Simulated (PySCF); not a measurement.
Gas-phase reaction: 3 GeH3F + 2 GeH2 → GeHF3 + 4 GeH3

Energies from PySCF, thermal terms from the rigid-rotor harmonic-oscillator model, ideal gas at 1 bar. † marks an energy on the PBE0/def2-TZVP geometry and frequencies; other levels use their own. CCSD(T) freezes the core. 6-31G* has spherical d functions here. Open shells (unrestricted): GeH3 (multiplicity 2); the rest are closed-shell singlets. B3LYP is the form with VWN-RPA correlation. Ge: all electrons, no relativistic terms. GeH2, GeHF3, GeH3: computed as isolated molecules; such fragments, hydroxides, amides, oligomers or adducts are transient or little studied in the gas. CCSD(T) isn't extrapolated to the basis-set limit; its ΔH°(298 K) is 146.9 kJ in def2-SVP and 159.4 kJ in def2-TZVPP. The harmonic model lacks anharmonicity and excited electronic states, which grow with temperature; levels with a mode under 35 cm⁻¹ are left out.

```
level               ΔE electronic, kJ  ΔH°(298 K), kJ  ΔS°(298 K), J/K  ΔG°(800 K), kJ
------------------  -----------------  --------------  ---------------  --------------
B3LYP/6-31G*                      175             171               17             155
BLYP/def2-TZVP†                   202             199               17             183
CCSD(T)/def2-SVP†                 150             147               17             131
M06-2X/def2-TZVP†                 139             135               17             120
PBE/def2-SVP                      155             152               18             135
r2SCAN/def2-TZVP†                 113             110               17              94
LDA/def2-TZVP†                    166             163               17             147
ωB97M-V/def2-TZVP†                185             181               17             165
```
ΔH° is lowest at r2SCAN/def2-TZVP† and highest at BLYP/def2-TZVP†. No reference value is set beside these.
